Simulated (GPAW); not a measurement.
# 1T-MgBrI monolayer in an electric field, part 2 of 3

How does 1T-MgBrI monolayer screen a perpendicular field?

GPAW 26.7.0; GPAW, PAW setups; layer in a repeated cell with vacuum, relaxation of atoms and in-plane cell (the session's first sound run).

So far, dipole along the normal (e·Å): step 2 (relaxing the atoms) -0.00633; step 3 (plane waves, PBE) -0.00469; step 4 (In a field) -0.0797.

### 5. In a field

Level of this step: GPAW, PAW setups; slab in vacuum (GPAW).

Contents of run.py:

```python
import json
import numpy as np
from ase import Atoms
from gpaw import GPAW, PW
from gpaw.external import ConstantElectricField

slab = Atoms(
    ['I', 'Mg', 'Br'],
    positions=[
        [2.02805, 1.17090, 8.00000],
        [0.00000, -0.00000, 9.72909],
        [0.00000, 2.34180, 11.17007]],
    cell=[[4.05611, -0.0, 0.0], [-2.02805, 3.51269, 0.0], [0.0, 0.0, 19.1701]],
    pbc=[True, True, False])

slab.calc = GPAW(mode=PW(400), xc='PBE', kpts={'size': (9, 9, 1), 'gamma': True},
                 occupations={'name': 'fermi-dirac', 'width': 0.05}, nbands='200%',
                 convergence={'density': 1e-05}, maxiter=200,
                 poissonsolver={'dipolelayer': 'xy'},
                 external=ConstantElectricField(-0.1, [0, 0, 1]),
                 symmetry={'tolerance': 1e-3}, txt='slab.txt')
result = {}
energy = slab.get_potential_energy()
fermi = slab.calc.get_fermi_level()
v = slab.calc.get_electrostatic_potential().mean((0, 1)) - fermi
n = slab.calc.get_pseudo_density().mean((0, 1))
L = slab.cell[2, 2]
z = np.arange(len(v)) * L / len(v)
low, high = slab.positions[:, 2].min(), slab.positions[:, 2].max()
below, above = np.interp([low - 5.8, high + 5.8], z, v)
slopes = [np.interp(x, z, np.gradient(v, z)) for x in (low - 5.8, high + 5.8)]
eps = np.array([[slab.calc.get_eigenvalues(k, s) for k in range(len(slab.calc.get_ibz_k_points()))]
                for s in range(slab.calc.get_number_of_spins())]) - fermi
top, bottom = eps[eps < 0].max(), eps[eps > 0].min()
dipole = slab.get_dipole_moment()[2]
print(f'energy {energy:.4f} eV, Fermi level {fermi:.4f} eV, dipole {dipole:.5f} e A')
print(f'potential 5.8 A off the faces, from the Fermi level: lower {below:.4f} eV, upper {above:.4f} eV')
print(f'slope of the potential there: lower {slopes[0]:.5f}, upper {slopes[1]:.5f} eV/A')
print(f'nearest levels on the mesh: {top:.4f} and {bottom:.4f} eV')
print('magnetic moment', round(slab.get_magnetic_moment(), 3))
result.update(energy=energy, fermi=fermi, dipole=dipole, below=below, above=above, slopes=slopes, edges=[top, bottom],
              z=z.tolist(), v=v.tolist(), n=n.tolist(), positions=slab.positions.tolist(),
              forces=slab.get_forces(apply_constraint=False).tolist(), moments=slab.get_magnetic_moments().tolist())
json.dump(result, open('result.json', 'w'))
```

Command:

```bash
OMP_NUM_THREADS=1 OPENBLAS_NUM_THREADS=1 python run.py
```

The log of the run:

```text
energy -8.4898 eV, Fermi level -1.7083 eV, dipole -0.04226 e A
potential 5.8 A off the faces, from the Fermi level: lower 4.3109 eV, upper 4.8476 eV
slope of the potential there: lower -0.00002, upper 0.00002 eV/A
nearest levels on the mesh: -1.6790 and 1.8365 eV
magnetic moment 0.0
```

Run time: 61 s. Hardware: 1 thread of Intel Xeon Platinum 8488C (Sapphire Rapids), shared host; peak memory 0.31 GiB.

Numbers from this step:

```yaml
dipole_along_the_normal: -0.04226 e·Å
levels_nearest_the_fermi_level_on_the_mesh: -1.679, 1.837 eV from the Fermi level
potential_below_the_slab_the_applied_field_s_own_ramp_left_out: 4.311 eV from the Fermi level
potential_above_the_slab_the_applied_field_s_own_ramp_left_out: 4.848 eV from the Fermi level
```

The electrostatic potential energy of an electron (without an applied field's), less the Fermi level, planar mean by z:

```
z (Å)  electrostatic potential energy of an electron (without an applied field's), less the Fermi level, planar mean (eV)
    0                                                                                                                4.58
    1                                                                                                                4.31
    2                                                                                                                4.31
    3                                                                                                                4.31
    4                                                                                                                4.31
    5                                                                                                                4.30
    6                                                                                                                4.17
    7                                                                                                                1.51
    8                                                                                                               -15.9
    9                                                                                                               -2.26
   10                                                                                                               -4.66
   11                                                                                                               -10.2
   12                                                                                                                1.88
   13                                                                                                                4.72
   14                                                                                                                4.84
   15                                                                                                                4.85
   16                                                                                                                4.85
   17                                                                                                                4.85
   18                                                                                                                4.85
   19                                                                                                                4.71
```

The dipole is now -0.0423 e Å, against -0.0047 in the run without a field.

### 6. Field on

Changes to run.py since step 5:

```diff
@@ -19,3 +19,3 @@
                  poissonsolver={'dipolelayer': 'xy'},
-                 external=ConstantElectricField(-0.1, [0, 0, 1]),
+                 external=ConstantElectricField(-0.05, [0, 0, 1]),
                  symmetry={'tolerance': 1e-3}, txt='slab.txt')
```

The log of the run:

```text
energy -8.4881 eV, Fermi level -1.7248 eV, dipole -0.02351 e A
potential 5.8 A off the faces, from the Fermi level: lower 4.4482 eV, upper 4.7468 eV
slope of the potential there: lower -0.00002, upper 0.00002 eV/A
nearest levels on the mesh: -1.6808 and 1.8585 eV
magnetic moment 0.0
```

Run time: 61 s. Hardware: 1 thread; peak memory 0.31 GiB.

### 7. In a field

Changes to run.py since step 6:

```diff
@@ -19,3 +19,3 @@
                  poissonsolver={'dipolelayer': 'xy'},
-                 external=ConstantElectricField(-0.05, [0, 0, 1]),
+                 external=ConstantElectricField(0.05, [0, 0, 1]),
                  symmetry={'tolerance': 1e-3}, txt='slab.txt')
```

The log of the run:

```text
energy -8.4876 eV, Fermi level -1.7636 eV, dipole 0.01398 e A
potential 5.8 A off the faces, from the Fermi level: lower 4.7290 eV, upper 4.5515 eV
slope of the potential there: lower -0.00002, upper 0.00001 eV/A
nearest levels on the mesh: -1.6791 and 1.9051 eV
magnetic moment 0.0
```

Run time: 62 s. Hardware: 1 thread; peak memory 0.32 GiB.

Table of electrostatic potential energy of an electron (without an applied field's), less the Fermi level, planar mean by z:

z (Å), electrostatic potential energy of an electron (without an applied field's), less the Fermi level, planar mean (eV) and a bar from the least value:
```
      0.0        4.6 ##############################
      0.5        4.7 ##############################
      1.0        4.7 ##############################
      1.5        4.7 ##############################
      2.0        4.7 ##############################
      2.5        4.7 ##############################
      3.0        4.7 ##############################
      3.5        4.7 ##############################
      4.0        4.7 ##############################
      4.5        4.7 ##############################
      5.0        4.7 ##############################
      5.5        4.7 ##############################
      6.0        4.6 ##############################
      6.5        4.1 #############################
      7.0        1.9 ##########################
      7.5       -6.0 ##############
      8.0      -15.7 
      8.5       -7.4 ############
      9.0       -2.2 ####################
      9.5       -4.7 ################
     10.0       -4.7 ################
     10.5       -3.7 ##################
     11.0      -10.3 ########
     11.5       -6.5 #############
     12.0        1.6 #########################
     12.5        4.0 #############################
     13.0        4.4 ##############################
     13.5        4.5 ##############################
     14.0        4.5 ##############################
     14.5        4.6 ##############################
     15.0        4.6 ##############################
     15.5        4.6 ##############################
     16.0        4.6 ##############################
     16.5        4.6 ##############################
     17.0        4.6 ##############################
     17.5        4.6 ##############################
     18.0        4.6 ##############################
     18.5        4.6 ##############################
     19.0        4.6 ##############################
```

### 8. In a field

Changes to run.py since step 7:

```diff
@@ -19,3 +19,3 @@
                  poissonsolver={'dipolelayer': 'xy'},
-                 external=ConstantElectricField(0.05, [0, 0, 1]),
+                 external=ConstantElectricField(0.1, [0, 0, 1]),
                  symmetry={'tolerance': 1e-3}, txt='slab.txt')
```

The log of the run:

```text
energy -8.4888 eV, Fermi level -1.7864 eV, dipole 0.03273 e A
potential 5.8 A off the faces, from the Fermi level: lower 4.8730 eV, upper 4.4574 eV
slope of the potential there: lower -0.00003, upper 0.00001 eV/A
nearest levels on the mesh: -1.6751 and 1.9301 eV
magnetic moment 0.0
```

Run time: 62 s. Hardware: 1 thread; peak memory 0.32 GiB.

The electrostatic potential energy of an electron (without an applied field's), less the Fermi level, planar mean by z:

z (Å), electrostatic potential energy of an electron (without an applied field's), less the Fermi level, planar mean (eV) and a bar from the least value:
```
      0.0        4.7 ##############################
      0.5        4.9 ##############################
      1.0        4.9 ##############################
      1.5        4.9 ##############################
      2.0        4.9 ##############################
      2.5        4.9 ##############################
      3.0        4.9 ##############################
      3.5        4.9 ##############################
      4.0        4.9 ##############################
      4.5        4.9 ##############################
      5.0        4.9 ##############################
      5.5        4.8 ##############################
      6.0        4.7 ##############################
      6.5        4.2 #############################
      7.0        2.0 ##########################
      7.5       -5.9 ##############
      8.0      -15.6 
      8.5       -7.3 ############
      9.0       -2.1 ####################
      9.5       -4.7 ################
     10.0       -4.7 ################
     10.5       -3.8 #################
     11.0      -10.4 ########
     11.5       -6.6 #############
     12.0        1.6 #########################
     12.5        3.9 #############################
     13.0        4.3 #############################
     13.5        4.4 #############################
     14.0        4.5 #############################
     14.5        4.5 #############################
     15.0        4.5 #############################
     15.5        4.5 #############################
     16.0        4.5 #############################
     16.5        4.5 #############################
     17.0        4.5 #############################
     17.5        4.5 #############################
     18.0        4.5 #############################
     18.5        4.5 #############################
     19.0        4.6 ##############################
```

The dipole is now 0.0327 e Å, against -0.0047 in the run without a field.

### 9. Field on

Changes to run.py since step 8:

```diff
@@ -19,3 +19,3 @@
                  poissonsolver={'dipolelayer': 'xy'},
-                 external=ConstantElectricField(0.1, [0, 0, 1]),
+                 external=ConstantElectricField(0.2, [0, 0, 1]),
                  symmetry={'tolerance': 1e-3}, txt='slab.txt')
```

The log of the run:

```text
energy -8.4940 eV, Fermi level -1.8410 eV, dipole 0.07025 e A
potential 5.8 A off the faces, from the Fermi level: lower 5.1703 eV, upper 4.2782 eV
slope of the potential there: lower -0.00003, upper 0.00001 eV/A
nearest levels on the mesh: -1.6589 and 1.9852 eV
magnetic moment 0.0
```

The job ended after 64 s (1 thread; peak memory 0.31 GiB).

The electrostatic potential energy of an electron (without an applied field's), less the Fermi level, planar mean by z:

```
z (Å)  electrostatic potential energy of an electron (without an applied field's), less the Fermi level, planar mean (eV)
  0.0                                                                                                                4.72
  0.5                                                                                                                5.17
  1.0                                                                                                                5.17
  1.5                                                                                                                5.17
  2.0                                                                                                                5.17
  2.5                                                                                                                5.17
  3.0                                                                                                                5.17
  3.5                                                                                                                5.17
  4.0                                                                                                                5.17
  4.5                                                                                                                5.17
  5.0                                                                                                                5.16
  5.5                                                                                                                5.13
  6.0                                                                                                                5.01
  6.5                                                                                                                4.49
  7.0                                                                                                                2.25
  7.5                                                                                                               -5.72
  8.0                                                                                                               -15.4
  8.5                                                                                                               -7.17
  9.0                                                                                                               -2.04
  9.5                                                                                                               -4.66
 10.0                                                                                                               -4.65
 10.5                                                                                                               -3.78
 11.0                                                                                                               -10.4
 11.5                                                                                                               -6.68
 12.0                                                                                                                1.41
 12.5                                                                                                                3.70
 13.0                                                                                                                4.16
 13.5                                                                                                                4.26
 14.0                                                                                                                4.27
 14.5                                                                                                                4.28
 15.0                                                                                                                4.28
 15.5                                                                                                                4.28
 16.0                                                                                                                4.28
 16.5                                                                                                                4.28
 17.0                                                                                                                4.28
 17.5                                                                                                                4.28
 18.0                                                                                                                4.28
 18.5                                                                                                                4.28
 19.0                                                                                                                4.51
```

The dipole is now 0.0702 e Å, against -0.0047 in the run without a field.

[end of part 2 of 3]

[Logs are printed without paths, hosts, clocks, repeated set-up lines and the standing remarks that a program may print on its own settings, such as how far it seeks lower states.]

[Hosts, paths, dates, database ids (printed as entryN), source tags and the programs' standing remarks are cut or masked in the printed files.]
